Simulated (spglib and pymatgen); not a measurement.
This cell was written in a non-standard basis with a shifted origin.

```cif
data_I8O24Pb4
_chemical_formula_sum 'I8 O24 Pb4'
_space_group_name_H-M_alt 'P 1'
_space_group_IT_number 1
_cell_length_a 18.67789
_cell_length_b 5.55945
_cell_length_c 16.76740
_cell_angle_alpha 90.000
_cell_angle_beta 153.859
_cell_angle_gamma 107.316
loop_
_space_group_symop_operation_xyz
  'x, y, z'
loop_
_atom_site_label
_atom_site_type_symbol
_atom_site_fract_x
_atom_site_fract_y
_atom_site_fract_z
_atom_site_occupancy
I1 I 0.02661 0.38469 0.05994 1
I2 I 0.92923 0.78731 0.46256 1
I3 I 0.52661 0.89567 0.73550 1
I4 I 0.42923 0.29829 0.13812 1
I5 I 0.52661 0.39567 0.55994 1
I6 I 0.92923 0.28731 0.63812 1
I7 I 0.42923 0.79829 0.96256 1
I8 I 0.02661 0.88469 0.23550 1
O1 O 0.33085 0.84219 0.77193 1
O2 O 0.12499 0.34079 0.06607 1
O3 O 0.33085 0.34219 0.13199 1
O4 O 0.30307 0.50949 0.56133 1
O5 O 0.37654 0.49250 0.45580 1
O6 O 0.62499 0.13633 0.92613 1
O7 O 0.37654 0.99250 0.53950 1
O8 O 0.15277 0.67349 0.91103 1
O9 O 0.57930 0.69526 0.24226 1
O10 O 0.65277 0.85919 0.13673 1
O11 O 0.83085 0.54665 0.27193 1
O12 O 0.87654 0.48772 0.03950 1
O13 O 0.87654 0.98772 0.95580 1
O14 O 0.30307 0.00949 0.28703 1
O15 O 0.65277 0.35919 0.41103 1
O16 O 0.12499 0.84079 0.42613 1
O17 O 0.57930 0.19526 0.15856 1
O18 O 0.80307 0.32379 0.78703 1
O19 O 0.80307 0.82379 0.06133 1
O20 O 0.07930 0.69048 0.65856 1
O21 O 0.62499 0.63633 0.56607 1
O22 O 0.07930 0.19048 0.74226 1
O23 O 0.83085 0.04665 0.63199 1
O24 O 0.15277 0.17349 0.63673 1
Pb1 Pb 0.47792 0.83444 0.34903 1
Pb2 Pb 0.47792 0.33444 0.84903 1
Pb3 Pb 0.97792 0.84854 0.84903 1
Pb4 Pb 0.97792 0.34854 0.34903 1
```

Task: What is the symmetry of this crystal? Give space group, standard cell and sites.

Result: Orthorhombic, point group mmm, Pearson symbol oP36; the primitive cell holds 36 atoms. Sites, in one of the equivalent choices of origin:

Space group Pbcn (No. 60); a = 16.767 Å, b = 5.559 Å, c = 6.067 Å, α = 90.00°, β = 90.00°, γ = 90.00°

```json
[
 {"atom": "Pb", "site": "4c", "symmetry": ".2.", "x": "0.0000", "y": "0.2571", "z": "0.2500"},
 {"atom": "I", "site": "8d", "symmetry": "1", "x": "0.3378", "y": "0.2445", "z": "0.2013"},
 {"atom": "O", "site": "8d", "symmetry": "1", "x": "0.6129", "y": "0.4072", "z": "0.0752"},
 {"atom": "O", "site": "8d", "symmetry": "1", "x": "0.2082", "y": "0.4976", "z": "0.3514"},
 {"atom": "O", "site": "8d", "symmetry": "1", "x": "0.4300", "y": "0.1022", "z": "0.1029"}
]
```

The structure is the DFT-relaxed one (GGA, GGA+U or r2SCAN) of Materials Project entry mp-28857. By spglib and pymatgen, symprec 0.01 Å.
